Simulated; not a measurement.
System: disilene, Si₂H₄, net charge 0, singlet state. 
Structure (B3LYP-D3(BJ)/def2-TZVP minimum search):
```xyz
6

Si    -1.0649    -0.0301     0.1741
Si     1.0649     0.0301    -0.1741
H     -1.8845     1.1541    -0.1595
H     -1.7937    -1.3004    -0.0278
H      1.8845    -1.1541     0.1595
H      1.7937     1.3004     0.0278
```

Parts of the frozen-core correlation energy in STO-3G (hartree). Frozen orbitals: 10; correlated occupied orbitals by spin: 6 and 6; virtual: 6 and 6. No spin-orbit coupling. No relativistic terms. The restricted reference is unstable. The program attaches cautions to this run: other roots.

```json
[
 {"term": "reference (HF)", "value": "-573.40397"},
 {"term": "MP2 opposite-spin", "value": "___"},
 {"term": "MP2 same-spin", "value": "___"},
 {"term": "CCSD correlation", "value": "___"},
 {"term": "(T)", "value": "-0.00205"},
 {"term": "FCI minus CCSD(T)", "value": "-0.00084"},
 {"term": "T1 diagnostic", "value": "0.019"},
 {"term": "largest doubles amplitude", "value": "0.334"}
]
```

Task: Fill in the missing entries.

Result: 
- MP2 opposite-spin, value: -0.09206
- MP2 same-spin, value: -0.00913
- CCSD correlation, value: -0.14703
